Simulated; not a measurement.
Gas-phase reaction in SMILES: NC1CCCCC1 + 7 [H][H] (H2) → 6 C (CH4) + N (NH3)
Structures are relaxed separately at B3LYP-D3(BJ)/def2-TZVP, one conformer each, not searched for the lowest.

Quantity: energy of full hydrogenation (electronic energy difference), in kJ/mol. Correlated levels leave the core frozen unless marked. No spin-orbit coupling. Non-relativistic. Basis-set limits of correlation are two-point, X^-3; Hartree-Fock from the larger set. The bracket is a focal-point correction in the basis named.

```
level                               program  energy of full hydrogenation (kJ/mol)
---------------------------  --------------  -------------------------------------
HF/STO-3G                           unnamed                                 -546.1
HF/cc-pVDZ                          unnamed                                 -608.7
HSE06-D3(BJ)/def2-TZVPD     unnamed + dftd3                                 -506.6
CAM-B3LYP-D3(BJ)/def2-TZVPD  unnamed + dftd3                                 -524.6
```

Q: Estimate the value at RI-MP2/CBS(aug-cc-pVTZ,aug-cc-pVQZ)+[CCSD(T)-MP2]/aug-cc-pVTZ as computed with an electronic-structure code.

A: -493.9 kJ/mol, so CAM-B3LYP-D3(BJ)/def2-TZVPD differs from it by -30.7 kJ/mol.
